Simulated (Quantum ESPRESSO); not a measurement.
Worked example: self-consistent single point of a (001) slab of Mg (cut from a parent of space group no. 194; 4 atoms in the cell) in Quantum ESPRESSO.

Method of the run: PBE, SSSP 1.1.2 precision (PBE) pseudopotentials (plane waves; Quantum ESPRESSO 7.5).

```
CELL_PARAMETERS angstrom
      3.20342     0.00000     0.00000
     -1.60171     2.77425     0.00000
      0.00000     0.00000    19.71180
ATOMIC_POSITIONS crystal
  Mg 0.33333 0.66667 0.30439
  Mg 0.66667 0.33333 0.43479
  Mg 0.33333 0.66667 0.56520
  Mg 0.66667 0.33333 0.69561
```

Reference input (self-consistent single point, DFT, PBE, plane waves, SSSP 1.1.2 efficiency (PBE) pseudopotentials): ecutwfc = 35 Ry; ecutrho = 280 Ry; occupations = smearing; smearing = gaussian; degauss = 0.0099958 Ry; potentials = {Mg: Mg.pbe-n-kjpaw_psl.0.3.0.UPF}; K_POINTS = automatic 12 12 1 0 0 0; tefield = true; dipfield = true; edir = 3; emaxpos = 0.97; eopreg = 0.05. This run's input differs from it in these lines:

```diff
@@ -13,4 +13,4 @@
    ntyp = 1,
-   ecutwfc = 35,
-   ecutrho = 280,
+   ecutwfc = 50,
+   ecutrho = 400,
    occupations = 'smearing',
@@ -28,3 +28,3 @@
 ATOMIC_SPECIES
-Mg    24.3050  Mg.pbe-n-kjpaw_psl.0.3.0.UPF
+Mg    24.3050  mg_pbe_v1.4.uspp.F.UPF
 ATOMIC_POSITIONS crystal
```

Output, abridged:

```
     Self-consistent Calculation

     iteration #  1     ecut=    50.00 Ry     beta= 0.20

     negative rho (up, down):  1.223E-04 0.000E+00

     Adding external electric field

     Computed dipole along edir(3) :
        Dipole               -0.0022 Ry au,         -0.0057 Debye
        Dipole field         -0.0000 Ry au,

        Potential amp.        0.0017 Ry
        Total length         35.3874 bohr

     total energy              =    -501.39590000 Ry
     estimated scf accuracy    <       0.60549395 Ry

     iteration #  2     ecut=    50.00 Ry     beta= 0.20

     negative rho (up, down):  3.006E-05 0.000E+00

   [... lines left out ...]
        Dipole field          0.0000 Ry au,

        Potential amp.       -0.0001 Ry
        Total length         35.3874 bohr

     total energy              =    -501.24996410 Ry
     estimated scf accuracy    <          3.9E-09 Ry

     iteration # 15     ecut=    50.00 Ry     beta= 0.20

     negative rho (up, down):  3.955E-05 0.000E+00

     Adding external electric field

     Computed dipole along edir(3) :
        Dipole                0.0001 Ry au,          0.0002 Debye
        Dipole field          0.0000 Ry au,

        Potential amp.       -0.0001 Ry
        Total length         35.3874 bohr
     End of self-consistent calculation

     the Fermi energy is     1.0812 ev

!    total energy              =    -501.24996394 Ry
     estimated scf accuracy    <          1.9E-10 Ry
     smearing contrib. (-TS)   =      -0.00188300 Ry
     internal energy E=F+TS    =    -501.24808093 Ry

     electric field correction =       0.00000000 Ry

     convergence has been achieved in  15 iterations

     Forces acting on atoms (cartesian axes, Ry/au):

     atom    1 type  1   force =     0.00000068   -0.00000004   -0.00425109
     atom    2 type  1   force =    -0.00000023   -0.00000007    0.00151985
     atom    3 type  1   force =    -0.00000030   -0.00000007   -0.00151930
     atom    4 type  1   force =    -0.00000015    0.00000018    0.00425054

     Total force =     0.006384     Total SCF correction =     0.000049

   JOB DONE.
```

The run converged in 15 iterations. Against the reference run the largest force hardly changes (0.105 to 0.109 eV/Å).

The starting cell comes from a database of computed structures (which also holds hypothetical and non-ambient phases and stackings), without a prior relaxation at this level. The slab is cut from that crystal, and its faces are unrelaxed. Its lattice was rescaled in the plane by a random factor within 2.5 % of one.

Cost on one core of a shared machine: roughly 4 min.
